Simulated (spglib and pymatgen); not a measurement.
Simulated powder pattern, Cu Kα, λ = 1.54184 Å (kinematic, ideal powder, no thermal factors, no anomalous dispersion; the 14 strongest lines at most, above 1 %, up to 2θ = 90°):

| 2θ (°) | I/Imax (%) |
|---|---|
| 9.78 | 20 |
| 18.39 | 19 |
| 31.69 | 14 |
| 33.67 | 69 |
| 34.85 | 100 |
| 34.92 | 37 |
| 36.51 | 38 |
| 36.63 | 28 |
| 36.91 | 54 |
| 37.28 | 23 |
| 50.58 | 27 |
| 62.94 | 13 |
| 63.56 | 13 |
| 63.98 | 15 |

Problem. Which structure gives this pattern?
A. Ho5(In2Pt)2, Pbam (No. 55), a = 8.0380 Å, b = 18.0954 Å, c = 3.6093 Å, α = β = γ = 90.00°
B. Pr(InPt)2, P2₁/m (No. 11), a = 10.2900 Å, b = 4.5106 Å, c = 10.3027 Å, α = γ = 90.00°, β = 117.18°
C. Tb5(In2Pt)2, Pbam (No. 55), a = 8.0890 Å, b = 18.2293 Å, c = 3.6484 Å, α = β = γ = 90.00°
D. Pr5(In2Pt)2, Pbam (No. 55), a = 8.3177 Å, b = 18.7298 Å, c = 3.8217 Å, α = β = γ = 90.00°

Solution. A, Ho5(In2Pt)2, Pbam (No. 55), a = 8.0380 Å, b = 18.0954 Å, c = 3.6093 Å, α = β = γ = 90.00°

Other candidates: Pr5(In2Pt)2, DFT-relaxed, Materials Project mp-1209726; Pr(InPt)2, DFT-relaxed, Materials Project mp-1210096; Tb5(In2Pt)2, DFT-relaxed, Materials Project mp-1208691.

Coordinates from mp-1212246 of the Materials Project (computed, not measured). By spglib and pymatgen, symprec 0.01 Å.
